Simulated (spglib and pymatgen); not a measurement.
Space group P3m1 (No. 156); a = 4.3823 Å, b = 4.3823 Å, c = 5.2500 Å, α = 90.00°, β = 90.00°, γ = 120.00°

```json
[
 {"atom": "Ba", "site": "1b", "symmetry": "3m.", "x": "0.3333", "y": "0.6667", "z": "0.0990"},
 {"atom": "Al", "site": "1a", "symmetry": "3m.", "x": "0.0000", "y": "0.0000", "z": "0.6413"},
 {"atom": "Ge", "site": "1c", "symmetry": "3m.", "x": "0.6667", "y": "0.3333", "z": "0.5527"},
 {"atom": "H", "site": "1a", "symmetry": "3m.", "x": "0.0000", "y": "0.0000", "z": "0.9729"}
]
```

Q: What layers does a cut along (100) meet, and what is the surface unit cell?

A: Surface mesh 4.382 Å × 5.250 Å, angle 90.0°, area 23.01 Å². The stacking repeats (up to a lateral shift) every 3.795 Å. Layers (atoms within 0.1 Å grouped), per mesh:

```csv
layer,height (Å),atoms,gap to next (Å)
1,0.00,Ba,1.27
2,1.27,Ge,1.27
3,2.53,Al H,1.27
```

Structure: Materials Project mp-1207108, relaxed with DFT. Analysis: spglib and pymatgen, 0.01 Å.
